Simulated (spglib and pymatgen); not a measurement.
Simulated powder pattern, Fe Kα, λ = 1.93735 Å (kinematic, ideal powder, no thermal factors, no anomalous dispersion; the 14 strongest lines at most, above 1 %, up to 2θ = 90°):

| 2θ (°) | I/Imax (%) |
|---|---|
| 27.17 | 23 |
| 28.65 | 27 |
| 30.79 | 100 |
| 39.89 | 16 |
| 48.01 | 18 |
| 52.11 | 21 |
| 56.87 | 21 |
| 58.12 | 15 |
| 64.13 | 3.6 |
| 73.55 | 7.0 |
| 78.63 | 12 |
| 79.67 | 7.4 |
| 82.85 | 5.0 |
| 83.96 | 3.2 |

### Question
Which structure gives this pattern?
(A) K, Cmcm (No. 63), a = 4.8759 Å, b = 8.0952 Å, c = 7.8118 Å, α = β = γ = 90.00°
(B) K, P6₃/mmc (No. 194), a = b = 4.7624 Å, c = 7.8300 Å, α = β = 90.00°, γ = 120.00°
(C) K, R-3m, hexagonal axes (No. 166), a = b = 4.7864 Å, c = 34.9157 Å, α = β = 90.00°, γ = 120.00°

### Answer
B, K, P6₃/mmc (No. 194), a = b = 4.7624 Å, c = 7.8300 Å, α = β = 90.00°, γ = 120.00°

Other candidates: K, DFT-relaxed, Materials Project mp-1184764; K, DFT-relaxed, Materials Project mp-972981.

The structure is the DFT-relaxed one (GGA, GGA+U or r2SCAN) of Materials Project entry mp-1184755. Analysis: spglib and pymatgen, 0.01 Å.
